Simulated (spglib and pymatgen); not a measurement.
K₂CoF₄ structure problem

This cell was written in a non-standard basis with a shifted origin.

```cif
data_CoF4K2
_chemical_formula_sum 'Co1 F4 K2'
_space_group_name_H-M_alt 'P 1'
_space_group_IT_number 1
_cell_length_a 9.28564
_cell_length_b 7.22413
_cell_length_c 4.12523
_cell_angle_alpha 106.590
_cell_angle_beta 48.211
_cell_angle_gamma 141.077
loop_
_space_group_symop_operation_xyz
  'x, y, z'
loop_
_atom_site_label
_atom_site_type_symbol
_atom_site_fract_x
_atom_site_fract_y
_atom_site_fract_z
_atom_site_occupancy
Co1 Co 0.55994 0.01369 0.14253 1
F1 F 0.55994 0.01369 0.64253 1
F2 F 0.05994 0.51369 0.64253 1
F3 F 0.40578 0.16785 0.45085 1
F4 F 0.71410 0.85953 0.83421 1
K1 K 0.91518 0.65845 0.43205 1
K2 K 0.20470 0.36893 0.85301 1
```

Task: Determine the space group and list the independent atoms.

Result: Tetragonal, point group 4/mmm, Pearson symbol tI14; the primitive cell holds 7 atoms. Sites, in one of the equivalent choices of origin:

Space group I4/mmm (No. 139); a = b = 4.125 Å, c = 13.218 Å, α = β = γ = 90.00°

```tsv
atom	site	symmetry	x	y	z
K	4e	4mm	0.0000	0.0000	0.3552
Co	2a	4/mmm	0.0000	0.0000	0.0000
F	4c	mmm.	0.0000	0.5000	0.0000
F	4e	4mm	0.0000	0.0000	0.1542
```

The structure is the DFT-relaxed one (GGA, GGA+U or r2SCAN) of Materials Project entry mp-556447. Analysis: spglib and pymatgen, 0.01 Å.
